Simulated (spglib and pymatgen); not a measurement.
BaSrZr₂O₆: a form to analyse

```cif
data_Ba2O12Sr2Zr4
_chemical_formula_sum 'Ba2 Sr2 Zr4 O12'
_space_group_name_H-M_alt 'Cmmm'
_space_group_IT_number 65
_space_group_name_Hall '-C 2 2'
_cell_length_a 8.43353
_cell_length_b 8.46698
_cell_length_c 4.22791
_cell_angle_alpha 90.000
_cell_angle_beta 90.000
_cell_angle_gamma 90.000
loop_
_space_group_symop_operation_xyz
  'x, y, z'
  '-x, -y, -z'
  '-x, -y, z'
  'x, y, -z'
  'x, -y, -z'
  '-x, y, z'
  '-x, y, -z'
  'x, -y, z'
  'x+1/2, y+1/2, z'
  '-x+1/2, -y+1/2, -z'
  '-x+1/2, -y+1/2, z'
  'x+1/2, y+1/2, -z'
  'x+1/2, -y+1/2, -z'
  '-x+1/2, y+1/2, z'
  '-x+1/2, y+1/2, -z'
  'x+1/2, -y+1/2, z'
loop_
_atom_site_label
_atom_site_type_symbol
_atom_site_symmetry_multiplicity
_atom_site_Wyckoff_symbol
_atom_site_fract_x
_atom_site_fract_y
_atom_site_fract_z
_atom_site_occupancy
Ba1 Ba 2 d 0.50000 0.50000 0.50000 1
Sr1 Sr 2 c 0.00000 0.50000 0.50000 1
Zr1 Zr 4 e 0.25000 0.25000 0.00000 1
O1 O 4 f 0.25000 0.25000 0.50000 1
O2 O 4 g 0.26621 0.00000 0.00000 1
O3 O 4 i 0.00000 0.24084 0.00000 1
```

**Question.** With the formal charges Ba +2, Sr +2, Zr +4, O -2, give the electrostatic site potentials and the Ewald energy per formula unit.

**Answer.** Ewald energy -337.22 eV per BaSrZr2O6 (-32537 kJ/mol). Potentials: Ba (2d) -18.04 V, Sr (2c) -18.75 V, Zr (4e) -42.12 V, O (4f) 22.01 V, O (4g) 21.91 V, O (4i) 22.05 V (zero of potential: the cell average). This is the point-charge term alone, without repulsion, polarisation or covalency.

The structure is the DFT-relaxed one (GGA, GGA+U or r2SCAN) of Materials Project entry mp-1521140. (spglib and pymatgen; tolerance 0.01 Å.)
